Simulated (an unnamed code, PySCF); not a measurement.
Ways to break one bond of CC(C)O:

A. CC(C)O → [CH2]C(C)O + H atom
B. CC(C)O → CC(C)[O] + H atom
C. CC(C)O [propan-2-ol] → C[C](C)O + H atom
D. CC(C)O [propan-2-ol] -> C[CH]O + [CH3] (CH3)
E. CC(C)O -> [OH] (HO) + C[CH]C

Quantity: bond dissociation energy (enthalpy at 298 K, with B3LYP-D3(BJ) rigid-rotor harmonic-oscillator terms from PySCF), kcal/mol. Each molecule is optimised on its own at B3LYP-D3(BJ)/def2-TZVP (unnamed code), one conformer each, not searched for the lowest. Valence correlation only, unless marked. Open shells are spin-unrestricted. No spin-orbit coupling. No relativistic terms. Basis-set limits of correlation are two-point, X^-3; Hartree-Fock from the larger set. [CCSD(T)-MP2]/basis is that difference in the basis named.

|  | RI-HF/cc-pVQZ (unnamed code) | PBE0/def2-SVP (unnamed code) | RI-MP2/cc-pVQZ (unnamed code) | RI-MP2/CBS(cc-pVTZ,cc-pVQZ)+[CCSD(T)-MP2]/cc-pVDZ (unnamed code) |
|---|---|---|---|---|
| A | 76.6 | 99.2 | 102.6 | [?] |
| B | 71.1 | 97.9 | 111.2 | [?] |
| C | 69.8 | 87.0 | 94.2 | [?] |
| D | 56.1 | 84.1 | 91.2 | [?] |
| E | 55.1 | 93.2 | 102.8 | [?] |

Question: Fill in the missing entries.

Answer: 
- A, RI-MP2/CBS(cc-pVTZ,cc-pVQZ)+[CCSD(T)-MP2]/cc-pVDZ (unnamed code): 104.0
- B, RI-MP2/CBS(cc-pVTZ,cc-pVQZ)+[CCSD(T)-MP2]/cc-pVDZ (unnamed code): 108.5
- C, RI-MP2/CBS(cc-pVTZ,cc-pVQZ)+[CCSD(T)-MP2]/cc-pVDZ (unnamed code): 95.5
- D, RI-MP2/CBS(cc-pVTZ,cc-pVQZ)+[CCSD(T)-MP2]/cc-pVDZ (unnamed code): 88.0
- E, RI-MP2/CBS(cc-pVTZ,cc-pVQZ)+[CCSD(T)-MP2]/cc-pVDZ (unnamed code): 97.4
